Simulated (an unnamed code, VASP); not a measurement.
# C (Diamond) in two plane-wave programs, part 3 of 3

One calculation is typed for both programs; each brings its own data sets and cutoff. How far apart do they land? The cell is taken from a series of VASP runs on this material, whose earlier steps may have relaxed, scaled or displaced it; both programs get it as it stands.

VASP 6.6.1 and the unnamed code.

So far: The structure; the unnamed code: zone-centre phonons, PBEsol; VASP: zone-centre phonons, PBEsol; Comparison; Further runs.

## Step 6: VASP: relaxation of cell and atoms, PBEsol with D3(BJ)

Level of this step: PBEsol with D3(BJ); plane waves and PAW (C) (VASP).

The relaxed volume is the usual yardstick between codes: its relative difference is about their pressure difference at one cell divided by the bulk modulus. The cell compared in this pair holds 11.15 Å³, against 11.25 Å³ for the pair before.

INCAR

```
SYSTEM = C
PREC = Accurate
ENCUT = 520
EDIFF = 1E-07
NELM = 100
ISMEAR = 0
SIGMA = 0.03
LREAL = .FALSE.
ALGO = Normal
GGA = PS
IVDW = 12
NBANDS = 10
LORBIT = 11
LWAVE = .FALSE.
LCHARG = .FALSE.
KPAR = 8
IBRION = 2
NSW = 50
ISIF = 3
EDIFFG = -0.002
```

POSCAR

```
C
1.0
    0.0000000000      1.7733616075      1.7733616075
    1.7733616075      0.0000000000      1.7733616075
    1.7733616075      1.7733616075      0.0000000000
C
2
Direct
    0.7500000000      0.7500000000      0.7500000000
    0.5000000000      0.5000000000      0.5000000000
```

KPOINTS

```
Automatic mesh
0
Gamma
14 14 14
0 0 0
```

The projector-augmented-wave data sets are C (PBE family, release 64).

Launch:

```
$ mpirun -np 8 vasp_std
```

Numbers of over 12 decimals in the logs are rounded to 6 here.

Log:

```text
[banner, memory and clock lines left out]
running    8 mpi-ranks, on    1 nodes
[...]
[... a notice as in an earlier step ...]

 [... a notice as in an earlier step ...]

 LDA part: xc-table for (Slater+PW92), standard interpolation
 POSCAR, INCAR and KPOINTS ok, starting setup
[...]
entering main loop
       N       E                     dE             d eps       ncg     rms          rms(c)
DAV:   1    -0.951223473086E+00   -0.95122E+00   -0.48229E+03  2214   0.765E+02
DAV:   2    -0.196355663675E+02   -0.18684E+02   -0.18111E+02  2796   0.128E+02
DAV:   3    -0.199446274626E+02   -0.30906E+00   -0.30860E+00  2442   0.132E+01
DAV:   4    -0.199452319814E+02   -0.60452E-03   -0.60449E-03  2248   0.652E-01
[...]
DAV:  10    -0.192485899471E+02   -0.76359E-05   -0.32800E-06  2212   0.174E-02    0.421E-03
DAV:  11    -0.192485898094E+02    0.13766E-06   -0.68004E-08  2548   0.247E-03    0.463E-04
DAV:  12    -0.192485897950E+02    0.14404E-07   -0.25550E-09  1138   0.552E-04
   1 F= -.19512274E+02 E0= -.19512274E+02  d E =-.195123E+02
[...]
reached required accuracy - stopping structural energy minimisation
```

OUTCAR, selected parts (step 6):

```text
 Edisp (eV)   -0.26368

  Total       0.00079     0.00079     0.00079     0.00000    -0.00000     0.00000
  in kB       0.11398     0.11398     0.11398     0.00000    -0.00000     0.00000
  external pressure =        0.11 kB  Pullay stress =        0.00 kB

 POSITION                                       TOTAL-FORCE (eV/Angst)
 -----------------------------------------------------------------------------------
      2.66004      2.66004      2.66004        -0.000000     -0.000000     -0.000000
      1.77336      1.77336      1.77336         0.000000      0.000000      0.000000
 -----------------------------------------------------------------------------------
    total drift:                                0.000000     -0.000000      0.000000

  FREE ENERGIE OF THE ION-ELECTRON SYSTEM (eV)
  ---------------------------------------------------
  free  energy   TOTEN  =       -19.5122741353 eV

  energy  without entropy=      -19.5122741353  energy(sigma->0) =      -19.51227414

 reached required accuracy - stopping structural energy minimisation

[... 1 part as in an earlier step ...]

[... 2 further parts left out ...]
[key lines of the parts left out:]
E-fermi :  10.1114
```

## Step 7: unnamed code: relaxation of cell and atoms, PBEsol with D3(BJ)

The same cell, functional, mesh and smearing now go to the unnamed code, which takes its cutoff from its data sets.

The cell is taken from a series of VASP runs on this material, whose earlier steps may have relaxed, scaled or displaced it; both programs get it as it stands.

input.yaml

```yaml
crystal:
  lattice:
    - [0.0, 1.7733616075, 1.7733616075]
    - [1.7733616075, 0.0, 1.7733616075]
    - [1.7733616075, 1.7733616075, 0.0]
  atoms:
    - { symbol: C, position: [0.75, 0.75, 0.75] }
    - { symbol: C, position: [0.5, 0.5, 0.5] }
hamiltonian:
  xc: pbesol
  pseudopotentials: { kind: paw }
  dispersion: d3bj
kpoints:
  mp_grid: { grid: [14, 14, 14] }
scf:
  occupations: { method: gaussian, width: 0.03 }
relax:
  f_tol: 0.01
  max_steps: 60
  cell: { stress_tol: 0.05 }
output:
  forces: true
  stress: true
```

Launch:

```
$ dft run input.yaml --threads 4 --pin off --max-ram 9216MiB --backend cpu --events-out ev --progress --plain --runs-dir out
```

Log:

```text
[...]
Crystal: 2 atoms, lattice volume = 11.154 Å³
Basis set: ecut = 420 eV, 229 PW (Γ), exchange–correlation on 36×36×36 points (8 copies of the dense FFT grid, shifted against one another)
Bands: 8, of which v1, the nominal top of the filled ones, is band 4 counted from 1 (3 counted from 0)
Symmetry: 48 space group operations
[...]
k-points: 104 of 2744
[...]
P = ⅓ Tr σ = -0.0283 GPa (-0.283 kbar)
--- Relaxed structure (3 steps of the walk, 3 accepted, 1 SCFs on fresh bases) ---
  F+E_penalty+E_count = -493.59919157 eV   max|allowed force component| = 1.850e-16 eV/Å   (the final SCF, on the basis selected at the relaxed cell)
  cell:  # Å, volume = 11.1268 Å³
    - [0, 1.771933, 1.771933]
    - [1.771933, 0, 1.771933]
    - [1.771933, 1.771933, 0]
  atoms:
    - { symbol: C, position: [0.750000, 0.750000, 0.750000] }
    - { symbol: C, position: [0.5, 0.5, 0.5] }
[key lines of the parts left out:]
SCF converged after 7 iterations
Free energy (F): -493.599192 eV
Fermi energy:    15.667700 eV
```

Wall time 0.77 s (4 threads of Intel Xeon Platinum 8488C (Sapphire Rapids), shared host); peak memory 0.32 GiB; 2.1 s of CPU time.

## Step 8: Differences

What differs besides the data sets and the points named for the pairs above, as far as they apply: both relaxations stop at a tolerance, which leaves soft axes loose, and VASP keeps its plane-wave basis; the unnamed code adds a Pulay correction to the stress that steers its cell, VASP none. Total energies have different zeros and are not compared.

Both answers:

```csv
quantity,unnamed code,VASP,difference
volume (Å³),11.13,11.15,-0.24 %
"edge a after relaxation, in the typed setting (Å)",2.506,2.508,-0.08 %
```

The walks stopped with -0.03 GPa left in the unnamed code and 0.01 GPa in VASP; each walk ends within a tolerance, so the volume difference is uncertain by about these residues over the bulk modulus, most in soft cells.

## Step 9: What came out

```yaml
r_m_s_difference_of_the_optical_zone_centre_modes_each_program_s_sorted_by_frequency_zone_centre_phonons_pbesol: 4.8 cm⁻¹
difference_in_volume_relaxation_of_cell_and_atoms_pbesol_with_d3_bj: -0.24 %
```

**Reading.** The difference in volume is -0.24 % (relaxation of cell and atoms, PBEsol with D3(BJ)), within the 1.2 % picked in this series as the mark of a large difference, as far as the stopping tolerances let one tell. For zone-centre phonons, PBEsol, no further run moves any of the tabulated differences by more than a quarter of its size. How closely two codes agree says nothing of how well the functional describes the real material.

[Lines on the potential files, build, host, timing and source positions are cut from VASP's logs without a mark.]

[Logs are printed without paths, hosts, clocks, repeated set-up lines and the standing remarks that a program may print on its own settings, such as how far it seeks lower states.]

[Hosts, paths, dates, database ids (printed as entryN), source tags and the programs' standing remarks are cut or masked in the printed files.]
